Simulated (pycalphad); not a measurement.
Phase fractions of Mg-1.482Al-2.955Cu-1.074Fe (wt.%)

Source of the numbers: pycalphad with the COST 507 light-alloy database (1999); pressure 1 atm. No gas phase is included, though pure Mg would boil below 1377 °C. The data set is of 1999 and partly superseded. Not assessed as a whole: an extrapolation from subsystems, which can miss ternary compounds. Phase fractions are per mole of atoms. Kinetics are ignored, which matters at the lower temperatures.

```
T (°C)  LIQUID  BCC_A2  BCC_B2  HCP_A3  LAVES_C15       AL2FE  AL5FE2
------  ------  ------  ------  ------  ---------  ----------  ------
1377     1.000       -       -       -          -           -       -
1297     0.998   0.002       -       -          -           -       -
1217     0.997   0.003       -       -          -           -       -
1137     0.995   0.005       -       -          -           -       -
1057     0.994   0.006       -       -          -           -       -
977      0.994       -   0.006       -          -           -       -
897      0.993       -   0.007       -          -           -       -
817      0.992       -   0.008       -          -           -       -
737      0.992       -   0.008       -          -           -       -
657      0.992       -   0.008       -          -           -       -
577      0.163       -   0.009   0.828          -           -       -
497          -       -   0.009   0.965      0.026           -       -
417          -       -   0.009   0.963      0.027       0.001       -
337          -       -   0.006   0.962      0.027       0.006       -
257          -       -   0.004   0.961      0.026  (withheld)       -
177          -       -   0.004   0.961      0.026  (withheld)       -
97           -       -   0.005   0.961      0.026           -   0.007
```

**Question.** What belongs in the gaps?

**Answer.** 
- 257, AL2FE: 0.008
- 177, AL2FE: 0.009

Database names, with the compositions (at.%) that they take in these runs: LAVES_C15: Cu 43-45 Mg 33 Al 22-24; AL2FE: Al 67 Fe 33; AL5FE2: Al 71 Fe 29. BCC_A2 is bcc; BCC_B2 is ordered bcc (B2); HCP_A3 is hcp.
